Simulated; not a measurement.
Input and output of a self-consistent single point for YOF (R-3m, 6 atoms in the cell) (unnamed code).

Method of the run: HSE06, default PAW files made with PBE (plane waves; the unnamed code).

```
YOF
1.0
    1.88001     1.08543     6.23744
   -1.88001     1.08543     6.23744
    0.00000    -2.17085     6.23744
Y O F
2 2 2
Direct
  0.74157   0.74157   0.74157
  0.25843   0.25843   0.25843
  0.62117   0.62117   0.62117
  0.37883   0.37883   0.37883
  0.13052   0.13052   0.13052
  0.86948   0.86948   0.86948
```

Reference input (self-consistent single point, DFT, HSE06, plane waves, default PAW files made with PBE): basis.ecutwfc = 420 eV; kpoints.mp_grid.grid = 4 4 4; hamiltonian.xc = hse06; hamiltonian.pseudopotentials = {kind: paw} (the program's default PAW files); scf.occupations.method = fermi_dirac; scf.occupations.width = 0.01 eV. This run's input differs from it in these lines:

Input for the unnamed code:
```diff
@@ -13,3 +13,3 @@
 basis:
-  ecutwfc: 420.0
+  ecutwfc: 380.0
 kpoints:
```

Output, abridged:

```
   [... inner SCF lines left out ...]
SCF 1 stopped early in 2 iterations: F = -10461.468866 eV  dr2 = 1.19e-3
Functional: x = pbe(κ = 0.804, μ = 0.2195149727645171) + 0.25 (exact − pbe) at short range (hse, ω = 0.20786987370883472 Å⁻¹), c = pbe(β = 0.06672455060314922); HSE06 as pw.x's `hse` composes it (authors' and Libxc's form: `xc: wpbeh`)
Exchange kernel: α = 0.2500, screened, ω = 0.2079 Å⁻¹, Wigner–Seitz truncation, v(0) = 1029.9767 eV·Å³, q-mesh 4×4×4, nearest image of the exchange supercell L = 15.04 Å, pair-density grid 24×24×40, without the augmentation charges, whose exchange [...]
SCF 2 stopped early in 8 iterations: F = -10466.234743 eV  dr2 = 3.99e-6
hybrid outer 1: dexx = +2.297e-2 eV, tail = 2.90e-5 eV
Exchange kernel: α = 0.2500, screened, ω = 0.2079 Å⁻¹, Wigner–Seitz truncation, v(0) = 1029.9767 eV·Å³, q-mesh 4×4×4, nearest image of the exchange supercell L = 15.04 Å, pair-density grid 24×24×40, without the augmentation charges, whose exchange [...]
SCF 3 converged in 4 iterations: F = -10466.234866 eV  dr2 = 1.03e-9
hybrid outer 2: dexx = +6.642e-7 eV, tail = 1.35e-8 eV, Δε = 2.44e-3 eV (about 5.26e-5 eV left of the loop's levels), ΔF = 9.38e-3 eV/Å (tail 9.30e-4)
hybrid SCF converged: 2 outer / 12 inner (+2 warm-up), last move |dexx| = 6.64e-7 eV, tail = 1.35e-8 eV
Stability not checked (fock_operator)
Free energy (F): -10466.234866 eV
Frozen-core exchange: fock
Internal energy: -10466.234866 eV  (E = F + TS)
E sigma→0 (E₀):  -10466.234866 eV
Fermi energy:    10.973876 eV
--- Forces (eV/Å), atoms counted from 1 ---
  atom   1  Y      0.00000000     0.00000000    -0.01243093
  atom   2  Y      0.00000000    -0.00000000     0.01243093
  atom   3  O      0.00000000     0.00000000     0.02061922
  atom   4  O      0.00000000    -0.00000000    -0.02061922
  atom   5  F      0.00000000     0.00000000    -0.00604560
  atom   6  F      0.00000000    -0.00000000     0.00604560
--- Stress (GPa, compression-positive) ---
        4.217419       0.000000       0.000000
        0.000000       4.217419       0.000000
        0.000000       0.000000       4.236203
  P = ⅓ Tr σ = 4.2237 GPa (42.237 kbar)
  The stress holds the Pulay correction. Without it, at fixed plane waves, as pw.x and ABINIT print it: P = 1.9876 GPa
```

The run converged, with 14 iterations in all over 3 SCF loops. Against the reference run the free energy rises by 13.1 meV/atom, the pressure moves little (4.23 to 4.22 GPa), the largest force stays at 0.021 eV/Å and the gap on the mesh hardly changes (7.157 to 7.158 eV).

The starting cell comes from a database of computed structures (which also holds hypothetical and non-ambient phases and stackings), without a prior relaxation at this level. Its lattice was rescaled by a random factor within 2.5 % of one. The unnamed code's pressure includes its estimate of the finite-basis (Pulay) stress. Without the estimate this run gives 1.99 GPa. The cutoff lies below the one recommended for these files.
